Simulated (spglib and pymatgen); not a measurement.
Space group Pnma (No. 62); a = 8.7710 Å, b = 5.3013 Å, c = 6.8769 Å, α = β = γ = 90.00°

| atom | site | symmetry | x | y | z |
|---|---|---|---|---|---|
| K | 4c | .m. | 0.1857 | 0.2500 | 0.1491 |
| Si | 4c | .m. | 0.0458 | 0.2500 | 0.6511 |
| H | 8d | 1 | 0.0807 | 0.0390 | 0.7993 |
| H | 4c | .m. | 0.1251 | 0.7500 | 0.3044 |

Task: Decompose the zone-centre vibrations into irreducible representations and say which are IR or Raman active.

Result: Point group mmm, 20 atoms in the primitive cell, 60 modes. Γ = 9Ag + 6B1g + 9B2g + 6B3g + 6Au + 9B1u + 6B2u + 9B3u. Acoustic: B1u + B2u + B3u. IR active: 8B1u + 5B2u + 8B3u. Raman active: 9Ag + 6B1g + 9B2g + 6B3g. Silent: 6Au. (Labels as in phonopy's character tables, standard setting.)

Coordinates from mp-28695 of the Materials Project (computed, not measured). By spglib and pymatgen, symprec 0.01 Å.
